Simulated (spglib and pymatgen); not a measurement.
Space group C2/c (No. 15); a = 7.0714 Å, b = 11.0149 Å, c = 5.3595 Å, α = 90.00°, β = 112.24°, γ = 90.00°

| atom | site | symmetry | x | y | z |
|---|---|---|---|---|---|
| K | 4e | 2 | 0.0000 | 0.6413 | 0.2500 |
| Fe | 4e | 2 | 0.0000 | 0.0063 | 0.2500 |
| S | 8f | 1 | 0.1970 | 0.1072 | 0.6079 |

Task: Describe the stacking of atomic layers parallel to (001) and the surface mesh of an ideal cut.

Result: Surface mesh 6.545 Å × 6.545 Å, angle 114.6°, area 38.95 Å². The stacking repeats (up to a lateral shift) every 4.961 Å. Layers (atoms within 0.1 Å grouped), per mesh:

```
layer  height (Å)  atoms  gap to next (Å)
-----  ----------  -----  ---------------
1            0.00      S             0.70
2            0.70   Fe K             0.70
3            1.41      S             1.07
4            2.48      S             0.70
5            3.19   Fe K             0.70
6            3.89      S             1.07
```

The structure is the DFT-relaxed one (GGA, GGA+U or r2SCAN) of Materials Project entry mp-3827. Analysis: spglib and pymatgen, 0.01 Å.
